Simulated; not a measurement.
# Stack of 2H-WS2 under 2H-WSSe, shifted by two thirds of the diagonal in a perpendicular field, part 2 of 2

Wanted: the out-of-plane response of the stack of 2H-WS2 under 2H-WSSe, shifted by two thirds of the diagonal. A positive field points along +c.

Plane-wave DFT, PBE-D3(BJ), built-in PAW.

So far. Step 2 (Relaxing the slab): The lattice constant a goes from 3.215 to 3.188 Å.

### 3. Single point, field 0, start network

A sawtooth potential applies the field, turning back in the middle of the vacuum. With the dipole correction the typed value is the field outside the slab. The induced dipole is small, so the SCF threshold is tight.

The cell differs from the one that the last finished run ended in (c 51.230 → 27.432 Å).

File input.yaml:

```yaml
crystal:
  lattice:
    - [3.1883850363, 0.0, 0.0]
    - [-1.5941925182, 2.7612224385, 0.0]
    - [0.0, 0.0, 27.431913297]
  atoms:
    - { symbol: S, position: [0.3333333333, 0.6666666667, 0.3280850265] }
    - { symbol: W, position: [0.0, 0.0, 0.3851432633] }
    - { symbol: S, position: [0.3333333333, 0.6666666667, 0.4421443591] }
    - { symbol: Se, position: [0.0, 0.0, 0.5522616283] }
    - { symbol: W, position: [0.6666666667, 0.3333333333, 0.6152333844] }
    - { symbol: S, position: [0.0, 0.0, 0.6719149735] }
kpoints:
  mp_grid: { grid: [18, 18, 1] }
  band_path:
    path: [[0, 0, 0], [0.5, 0, 0], [0.33333333, 0.33333333, 0], [0, 0, 0]]
    npoints: 16
hamiltonian:
  xc: pbe
  dispersion: d3bj
scf:
  occupations: { method: fermi_dirac, width: 0.02585 }
  convergence: { dr2_threshold: 1.0e-10 }
efield:
  axis: 3
  dipole_correction: true
  ramp_position: 0.97
  ramp_width: 0.06
  amplitude: 0
output:
  dos: { projected: true, e_range: [-6, 5] }
  write_potential: true
  write_density: true
  volumetric_format: npy
  elf: true
```

Command:

```console
$ dft run input.yaml --threads 2 --pin off --max-ram 3072MiB --backend cpu --events-out ev --progress --plain --runs-dir out
```

Numbers of over 12 decimals in the logs are rounded to 6 here.

Output:

```text
[...]
Crystal: 6 atoms, lattice volume = 241.506 Å³
Basis set: ecut = 420 eV, 4771 PW (Γ)
Bands: 38, of which v1, the nominal top of the filled ones, is band 31 counted from 1 (30 counted from 0)
Symmetry: 6 space group operations
[...]
k-points: 37 of 324 (time reversal used)
[...]
SCF iter   1: F=—  HF=-28951.611304 eV  |F-HF|=—  |Δ(HF+E_count)|=         —  Δρ=3.60e-3  dr2=4.01e-2  ethr=1.77e-3  p=-0.025 e·Å  D=-1.87e-2 V/Å  ΔV_dip=0.51 eV  dr2_dipole=3.60e-4  V_vac-E_F(+/−)=5.33/4.82 eV  ⟨swp⟩=10.5  Hψ=7085  notcnv=0
efield: sawtooth ramp at fractional position 0.9700 (set: `efield.ramp_position`, or a place that a band, a saddle search or an elastic batch's reference lends), width 0.0600; the density the first Hamiltonian is built on has a dipole p = -0.025 e·Å; the dipole correction subtracts the counter field D = -1.87e-2 V/Å, which shifts the + side's vacuum level by +0.51 eV against the − side's; the planar-averaged density in the ramp window peaks in size at 3.0e-5 e/Å³
[...]
SCF iter   2: F=—  HF=-28951.615746 eV  |F-HF|=—  |Δ(HF+E_count)|=   4.44e-3  Δρ=1.95e-3  dr2=1.16e-2  ethr=6.47e-5  p=-0.022 e·Å  D=-1.63e-2 V/Å  ΔV_dip=0.45 eV  dr2_dipole=2.83e-3  V_vac-E_F(+/−)=5.13/4.69 eV  ⟨swp⟩=3.2  Hψ=2646  notcnv=0  defer=63
[...]
SCF iter  13: F=-28951.619103 eV  HF=-28951.619103 eV  |F-HF|=1.09e-11  |Δ(HF+E_count)|=  1.42e-10  Δρ=1.59e-7  dr2=8.01e-11  ethr=1.00e-12  p=-0.035 e·Å  D=-2.61e-2 V/Å  ΔV_dip=0.72 eV  dr2_dipole=1.00e-11  V_vac-E_F(+/−)=5.19/4.48 eV  ⟨swp⟩=8.9  Hψ=5137  notcnv=0
SCF 1 converged in 13 iterations: F = -28951.619103 eV  dr2 = 8.01e-11
[...]
NSCF: frozen V_eff on 49 k-points
efield: sawtooth ramp at fractional position 0.9700 (kept from the solve that this one continues, or follows in the run), width 0.0600; the density the first Hamiltonian is built on has a dipole p = -0.035 e·Å; the dipole correction subtracts the counter field D = -2.61e-2 V/Å, which shifts the + side's vacuum level by +0.72 eV against the − side's; the planar-averaged density in the ramp window peaks in size at 7.3e-6 e/Å³
WARN: The output density's exchange-correlation potential varies sharply where the density is thin. Do not read a vacuum level from v_tot or v_xc, or from such a field of the output density. On a cell that repeats whose density bears no net charge and no dipole along the vacuum's axis use v_es (v_loc + v_h of the components); under efield.dipole_correction with no amplitude use v_es + v_field, which holds any externa [...]
SCF converged after 13 iterations
Free energy (F): -28951.619103 eV
[...]
Internal energy: -28951.619103 eV  (E = F + TS)
E sigma→0 (E₀):  -28951.619103 eV
Fermi energy:    3.032622 eV
Dipole field:    D = -0.026133 V/Å  (p = -0.034879 e·Å, saw-weighted, corrected)
Work function:   Φ+ = 5.1929 eV   Φ− = 4.4760 eV
Levels:          The Fermi level and band energies are counted from a zero that moves with the ramp; work functions are not
[...]
--- Band table (eV; the first three rows and the last of 37) ---
  k-point 0: bands = [... 27 lower, 1.3549, 1.3549, 1.8474, 2.4588, 4.6360, 4.6360, 4.7979, 4.7979, ... 3 higher]
  k-point 1: bands = [... 27 lower, 1.2786, 1.3206, 1.8521, 2.4110, 4.5899, 4.6905, 4.7268, 4.7576, ... 3 higher]
  k-point 2: bands = [... 27 lower, 1.0919, 1.2420, 1.7872, 2.2661, 4.4395, 4.5369, 4.6250, 4.9937, ... 3 higher]
  k-point 36: bands = [... 27 lower, -0.6035, 0.0392, 1.7641, 2.4986, 3.5602, 4.4414, 5.0709, 5.3337, ... 3 higher]
```

Elapsed: 65 s, on 2 threads of Arm Neoverse N1, shared host; peak memory 0.68 GiB; 2 min of CPU time.

The column dr2 measures how far the density is from self-consistency, as an energy; F and HF (Harris–Foulkes) agree once it is small.

Numbers from this step:

| Item | Value |
| --- | --- |
| gap on the k-mesh | 1.062 eV |
| dipole along the normal | -0.03488 e·Å |
| gap along the path | 1.062 eV |
| smallest direct gap along the path | 1.062 eV |
| step between the vacuum levels | 0.7169 eV |
| ionisation energy, upper face | 5.727 eV |
| electron affinity, upper face | 4.665 eV |
| ionisation energy, lower face | 5.010 eV |
| gap, the smaller of path and mesh | 1.062 eV |

Running mean over a fixed 2.7 Å (it still follows the layers) of the planar mean; the ramp of the sawtooth is left out. Table of electron's electrostatic potential energy less the Fermi level by z:

z (Å), electron's electrostatic potential energy less the Fermi level (eV) and a bar from the least value:
```
      3.5        4.5 #############################
      4.0        4.5 #############################
      4.5        4.5 #############################
      5.0        4.5 #############################
      5.5        4.5 #############################
      6.0        4.4 #############################
      6.5        4.3 ############################
      7.0        3.7 ###########################
      7.5        1.7 ########################
      8.0       -0.8 ####################
      8.5       -3.1 ###############
      9.0       -6.4 ##########
      9.5      -10.2 ###
     10.0      -12.0 
     10.5      -11.9 
     11.0      -12.0 
     11.5      -11.0 ##
     12.0       -7.5 ########
     12.5       -4.0 ##############
     13.0       -2.1 #################
     13.5       -1.1 ###################
     14.0       -0.8 ###################
     14.5       -1.9 ##################
     15.0       -3.9 ##############
     15.5       -7.3 ########
     16.0      -10.0 ####
     16.5      -10.6 ##
     17.0      -11.0 ##
     17.5      -11.1 ##
     18.0       -9.1 #####
     18.5       -5.2 ############
     19.0       -2.1 #################
     19.5        0.3 #####################
     20.0        2.8 ##########################
     20.5        4.5 #############################
     21.0        5.1 ##############################
     21.5        5.2 ##############################
     22.0        5.2 ##############################
     22.5        5.2 ##############################
     23.0        5.2 ##############################
     23.5        5.2 ##############################
     24.0        5.2 ##############################
```

The density of states has structure finer than the step of the table below, so its rows give means over 0.2 eV, whole bins alone (the curve runs from -6 to 2.16 eV). Peaks (eV: height): -5.72: 10.5, -4.87: 18.1, -4.65: 13.8, -3.44: 8.88, -2.99: 8.61, 1.31: 10.2, 1.50: 8.68.

The density of states by energy, zero at the Fermi level of the run, which the smearing sets inside the gap; means over each step:

energy (eV), density of states (states/eV a cell) and a bar:
```
     -5.8        5.1 ####################
     -5.6        5.4 #####################
     -5.4        2.8 ###########
     -5.2        2.4 #########
     -5.0        4.8 ###################
     -4.8        5.6 ######################
     -4.6        7.6 ##############################
     -4.4        2.9 ############
     -4.2        3.2 #############
     -4.0        6.0 #######################
     -3.8        4.5 ##################
     -3.6        4.7 ##################
     -3.4        6.4 #########################
     -3.2        4.5 ##################
     -3.0        5.4 #####################
     -2.8        4.4 #################
     -2.6        4.9 ###################
     -2.4        4.3 #################
     -2.2        5.0 ####################
     -2.0        5.2 ####################
     -1.8        4.0 ################
     -1.6        2.0 ########
     -1.4        3.0 ############
     -1.2        4.2 ################
     -1.0        2.0 ########
     -0.8        1.3 #####
     -0.6        0.6 ##
     -0.4        0.0 
     -0.2        0.0 
      0.0        0.0 
      0.2        0.0 
      0.4        0.0 
      0.6        0.2 #
      0.8        1.8 #######
      1.0        3.3 #############
      1.2        3.0 ############
      1.4        6.4 #########################
      1.6        6.2 #########################
      1.8        6.3 #########################
      2.0        4.7 ##################
```

Projected DOS per atom over height of the atomic layer and energy from the Fermi level. Layers: S W S Se W S from below.

Ten even steps from '_' (0.00 states/eV) to '@' (2.71 states/eV), each cell a mean:
```
..**..::**..
::@@::..==__
::%%..__..__
..==..______
____________
____________
____________
________..__
______..==..
__..__::++::
__--__::::..
..**..----::
::....==::--
--..----::--
==::==..::::
==----..--::
::::::----==
..::::......
======::--==
::::::::::::
::::::......
------::::--
```
Columns: height of the atomic layer (Å) from 9 to 18.4 (not evenly spaced); rows upwards: energy from the Fermi level (eV) from -5.96 to 2.14.

Electronic bands along the path, in eV, zero at the Fermi level of the run, which the smearing sets inside the gap:

| point | band 28 | band 29 | band 30 | band 31 | band 32 | band 33 | band 34 | band 35 |
| --- | --- | --- | --- | --- | --- | --- | --- | --- |
| Γ | -1.68 | -1.68 | -1.19 | -0.57 | 1.60 | 1.60 | 1.77 | 1.77 |
| halfway | -2.26 | -2.06 | -2.01 | -1.45 | 1.02 | 1.27 | 1.62 | 2.04 |
| M | -2.57 | -2.18 | -1.51 | -1.42 | 1.57 | 1.98 | 2.34 | 2.56 |
| halfway | -3.23 | -2.79 | -1.71 | -0.89 | 1.24 | 1.95 | 2.26 | 2.51 |
| K | -3.64 | -2.99 | -1.27 | -0.53 | 0.53 | 1.41 | 2.04 | 2.30 |
| halfway | -2.57 | -2.13 | -1.96 | -1.26 | 0.71 | 1.27 | 1.59 | 1.76 |
| Γ | -1.68 | -1.68 | -1.19 | -0.57 | 1.60 | 1.60 | 1.77 | 1.77 |

ELF in the ca plane at fractional y = 1.000, with atoms of W and Se and S within 0.2 Å of it. It is the smooth field of the valence electrons, not physical close to the nuclei.

Ten even steps from '0' (0.00) to '9' (0.94), each cell a mean:
```
00000000122365474221003897446632476349997410
00000012344236642443201688777632368889975200
00000246777522225777520246665322235666421000
00001367887643346788740001222123212211000000
00001357787642236787730023443223213432100000
00000124566423323665310478777422257888753100
00000001233257763332002798667632378679986310
00000000012373274210003896226632474029997520
```
Columns run along c (16.0 Å, from fractional 0.21 to 0.79 of the cell), rows up along a (3.2 Å). Atoms in or near the plane, at fractional coordinates: W at (0.39, 0.00), Se at (0.55, 0.00), S at (0.67, 0.00).

Electrostatic potential energy in the ca plane at fractional y = 1.000, with atoms of W and Se and S within 0.2 Å of it. With pseudopotentials it is smooth inside the atoms' cores, unlike the true potential.

Ten even steps from '0' (-42 eV) to '9' (8 eV), each cell a mean:
```
99999999999999999999973000068999997567558888
99999999999999999999986311478999998655578888
99999999999999999998888767788889999887887667
99999999999999999997778888887789999999986556
99999999999999999998788888887789999998887557
99999999999999999999887544688899999865688778
99999999999999999999985000268999998556568888
99999999999999999999973000058999997577658887
```
Columns run along c (16.0 Å, from fractional 0.06 to 0.65 of the cell; values clipped at the 3rd and 97th percentile), rows up along a (3.2 Å). Atoms in or near the plane, at fractional coordinates: W at (0.39, 0.00), Se at (0.55, 0.00).

Valence density in the ca plane at fractional y = 1.000, with atoms of W and Se and S within 0.2 Å of it. It is the smooth field of the valence electrons, not physical close to the nuclei.

Ten steps, logarithmic in the rise over the least value, from '0' (0 e/Å³) to '9' (31 e/Å³), each cell a mean:
```
00000000001256653100000126884211123223200000
00000000011134432110000013432211122322100000
00000000111111111111000001111112111111000000
00000001122111111221100000011122211100000000
00000000122111111221100000111122211110000000
00000000111123321111000012222111112221000000
00000000011245542110000124653211123332100000
00000000001356553100000137995211123123200000
```
Columns run along c (16.0 Å, from fractional 0.21 to 0.79 of the cell), rows up along a (3.2 Å). Atoms in or near the plane, at fractional coordinates: W at (0.39, 0.00), Se at (0.55, 0.00), S at (0.67, 0.00).

The gap is 1.06 eV, with the valence edge 5.73 eV and the conduction edge 4.67 eV under the upper vacuum level. Spin-orbit coupling, left out in this run, matters for the bands of elements this heavy.

### 4. Atoms held, field 0.1 V/Å

input.yaml: that of step 3 with these lines changed.

```diff
@@ -26,7 +26,6 @@
   dipole_correction: true
-  ramp_position: 0.97
-  ramp_width: 0.06
-  amplitude: 0
+  ramp_position: 0.9544
+  ramp_width: 0.0911
+  amplitude: 0.1
 output:
-  dos: { projected: true, e_range: [-6, 5] }
   write_potential: true
@@ -34,2 +33 @@
   volumetric_format: npy
-  elf: true
```

Output:

```text
[...]
Crystal: 6 atoms, lattice volume = 241.506 Å³
Basis set: ecut = 420 eV, 4771 PW (Γ)
Bands: 38, of which v1, the nominal top of the filled ones, is band 31 counted from 1 (30 counted from 0)
Symmetry: 6 space group operations
[...]
k-points: 37 of 324 (time reversal used)
[...]
k-point 0: bands = [... 27 lower, 1.3973, 1.3973, 1.8350, 2.4858, 4.5921, 4.5921, 4.7529, 4.7529, ... 3 higher]
  k-point 1: bands = [... 27 lower, 1.3207, 1.3520, 1.8430, 2.4406, 4.5447, 4.6457, 4.6866, 4.7089, ... 3 higher]
  k-point 2: bands = [... 27 lower, 1.1334, 1.2561, 1.7760, 2.3040, 4.3903, 4.4969, 4.5811, 4.9491, ... 3 higher]
  k-point 36: bands = [... 27 lower, -0.6473, 0.0824, 1.7198, 2.5406, 3.5160, 4.4838, 5.0278, 5.3510, ... 3 higher]
[key lines of the parts left out:]
SCF converged after 16 iterations
Free energy (F): -28951.618175 eV
Fermi energy:    3.030637 eV
Dipole field:    D = 0.012227 V/Å  (p = 0.016319 e·Å, saw-weighted, corrected)
```

It took 71 s on 2 threads; peak memory 0.66 GiB; 2.2 min of CPU time.

The dipole is 0.0163 e·Å, 0.0512 e·Å from its value without field, and the gap 0.975 eV.

### 5. Single point, field -0.1 V/Å

input.yaml: that of step 4 with these lines changed.

```diff
@@ -28,3 +28,3 @@
   ramp_width: 0.0911
-  amplitude: 0.1
+  amplitude: -0.1
 output:
```

Output:

```text
[...]
Crystal: 6 atoms, lattice volume = 241.506 Å³
Basis set: ecut = 420 eV, 4771 PW (Γ)
Bands: 38, of which v1, the nominal top of the filled ones, is band 31 counted from 1 (30 counted from 0)
Symmetry: 6 space group operations
[...]
k-points: 37 of 324 (time reversal used)
[...]
k-point 0: bands = [... 27 lower, 1.3117, 1.3117, 1.8560, 2.4360, 4.6792, 4.6792, 4.8429, 4.8429, ... 3 higher]
  k-point 1: bands = [... 27 lower, 1.2356, 1.2874, 1.8588, 2.3855, 4.6341, 4.7355, 4.7662, 4.8064, ... 3 higher]
  k-point 2: bands = [... 27 lower, 1.0496, 1.2252, 1.7984, 2.2311, 4.4870, 4.5772, 4.6683, 5.0380, ... 3 higher]
  k-point 36: bands = [... 27 lower, -0.5596, -0.0044, 1.8080, 2.4558, 3.6041, 4.3979, 5.1137, 5.3110, ... 3 higher]
[key lines of the parts left out:]
SCF converged after 16 iterations
Free energy (F): -28951.625149 eV
Fermi energy:    3.035179 eV
Dipole field:    D = -0.064461 V/Å  (p = -0.086033 e·Å, saw-weighted, corrected)
```

Elapsed: 71 s, on 2 threads; peak memory 0.67 GiB; 2.2 min of CPU time.

The dipole is -0.0860 e·Å, -0.0512 e·Å from its value without field, and the gap 1.148 eV.

### 6. Response, atoms held

This step: plane-wave DFT, PBE-D3(BJ), built-in PAW; response to a field along the normal, atoms held.

The dipoles give the slope, and the difference of two potentials shows where the field is screened.

This step gave:

- equivalent conductor thickness p/(ε₀AE): 10.52 Å
- distance between the outer atoms: 9.432 Å

Table of dipole of the cell by applied field:

| applied field (V/Å) | dipole of the cell (e·Å) |
| --- | --- |
| -0.1000 | -0.0860 |
| 0.0000 | -0.0349 |
| 0.1000 | 0.0163 |

Local field over the applied field, running mean. From the potentials at -0.1 and 0.1 V/Å; running mean over 2.8 Å. Table of local field over applied field by z:

| z (Å) | local field over applied field |
| --- | --- |
| 4.5 | 0.999 |
| 5.0 | 0.996 |
| 5.5 | 0.988 |
| 6.0 | 0.965 |
| 6.5 | 0.910 |
| 7.0 | 0.803 |
| 7.5 | 0.657 |
| 8.0 | 0.496 |
| 8.5 | 0.334 |
| 9.0 | 0.198 |
| 9.5 | 0.106 |
| 10.0 | 0.0600 |
| 10.5 | 0.0426 |
| 11.0 | 0.0499 |
| 11.5 | 0.0771 |
| 12.0 | 0.129 |
| 12.5 | 0.195 |
| 13.0 | 0.245 |
| 13.5 | 0.262 |
| 14.0 | 0.252 |
| 14.5 | 0.209 |
| 15.0 | 0.142 |
| 15.5 | 0.0831 |
| 16.0 | 0.0512 |
| 16.5 | 0.0376 |
| 17.0 | 0.0406 |
| 17.5 | 0.0648 |
| 18.0 | 0.114 |
| 18.5 | 0.214 |
| 19.0 | 0.355 |
| 19.5 | 0.518 |
| 20.0 | 0.678 |
| 20.5 | 0.820 |
| 21.0 | 0.920 |
| 21.5 | 0.969 |
| 22.0 | 0.989 |
| 22.5 | 0.996 |
| 23.0 | 0.999 |

Electrons, planar mean, per unit field. Table of induced electron density by z:

z (Å), induced electron density (e/Å³ per V/Å) and a bar from the least value:
```
      4.5    0.00000 ###############
      5.0    0.00001 ###############
      5.5    0.00004 ###############
      6.0    0.00013 ###############
      6.5    0.00037 ################
      7.0    0.00098 ###################
      7.5    0.00230 ########################
      8.0    0.00363 ##############################
      8.5    0.00205 #######################
      9.0    0.00098 ###################
      9.5    0.00037 ################
     10.0   -0.00054 #############
     10.5    0.00010 ###############
     11.0    0.00034 ################
     11.5   -0.00005 ###############
     12.0   -0.00076 ############
     12.5   -0.00119 ##########
     13.0   -0.00216 ######
     13.5   -0.00036 #############
     14.0    0.00183 ######################
     14.5    0.00163 ######################
     15.0    0.00083 ##################
     15.5    0.00056 #################
     16.0   -0.00051 #############
     16.5   -0.00034 #############
     17.0    0.00018 ################
     17.5    0.00041 #################
     18.0   -0.00055 ############
     18.5   -0.00091 ###########
     19.0   -0.00245 #####
     19.5   -0.00353 
     20.0   -0.00207 ######
     20.5   -0.00087 ###########
     21.0   -0.00032 #############
     21.5   -0.00012 ##############
     22.0   -0.00004 ###############
     22.5   -0.00001 ###############
     23.0    0.00000 ###############
```

The smaller of the gaps on the path and on the k-mesh, counted as 0 under 0.03 eV. The gap by applied field:

| applied field (V/Å) | gap (eV) |
| --- | --- |
| -0.1000 | 1.15 |
| 0.0000 | 1.06 |
| 0.1000 | 0.976 |

By hand: between -0.1 and 0.1 V/Å the dipole changes by 0.1024 e·Å, a slope of 0.5118 e·Å²/V. A perfect conductor of thickness t has p = ε₀AEt, so t = 180.95 × 0.5118 / 8.804 = 10.52 Å (e/ε₀ = 180.95 V·Å, A in Å²).

The induced dipole is that of a conductor 10.52 Å thick.

### 7. What came out

- gap without field: 1.06 eV
- ionisation energy, upper face: 5.73 eV
- electron affinity, upper face: 4.67 eV
- step between the vacuum levels: 0.717 eV
- equivalent conductor thickness, atoms held: 10.5 Å

What this shows: The induced dipole equals that of a perfect conductor 10.52 Å thick, while the outer atoms lie 9.43 Å apart; an out-of-plane ε follows only once a thickness t is chosen, by 1 − 1/ε = 10.52 Å / t. The two faces differ: the vacuum level above lies 0.72 eV higher than the one below. The gap goes from 1.06 eV to 1.15 eV at -0.1 V/Å. With the field reversed the gap is 0.98 eV at 0.1 V/Å. Semilocal functionals give gaps that are too small, and excitons are not included. Spin-orbit coupling is left out, which matters for the bands of elements this heavy.

[Logs are printed without paths, hosts, clocks, repeated set-up lines and the standing remarks that a program may print on its own settings, such as how far it seeks lower states.]

[Hosts, paths, dates, database ids (printed as entryN), source tags and the programs' standing remarks are cut or masked in the printed files.]

[Maps of the electrostatic potential energy from the program leave out the sawtooth potential of an applied field or a dipole correction, so their vacuum need not be flat; planar profiles and work functions include it.]

[The density of states shown here was stored with 400 of the rows of the run's finer table, so its peaks can read low, often by over a quarter, or be missed, and its means over a window can be off by a tenth or more.]
